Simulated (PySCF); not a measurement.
Computed IR spectrum (relative IR intensity) of a molecule C2H4F2OSi. The structure is a stationary point at B3LYP-D3(BJ)/def2-SVP. The values are those of a single conformer. Computed with PySCF with B3LYP-D3(BJ)/def2-SVP. Frequencies are harmonic and unscaled.

Lines under 2 % of the strongest are left out, and lines within 2 cm⁻¹ are merged.

ν (cm⁻¹): 58 (w), 76 (w), 120 (vw), 159 (w), 242 (w), 297 (vw), 365 (w), 617 (m), 677 (m), 739 (w), 778 (m), 839 (vw), 899 (m), 926 (vs), 1073 (m), 1238 (vw), 1377 (w), 1450 (vw), 1774 (s), 2265 (s), 2829 (vs), 3019 (w), 3075 (w) (against the strongest line: vs over 80 %, s over 45 %, m over 15 %, w over 4 %, vw less)

**Question.** Pick the molecule that these values belong to.
A. O[SiH2]/C(F)=C\F
B. O=C[Si@@H](F)CF
C. O=C[SiH2]C(F)F
D. O=C[C@H](F)[SiH2]F

**Answer.** B, O=C[Si@@H](F)CF
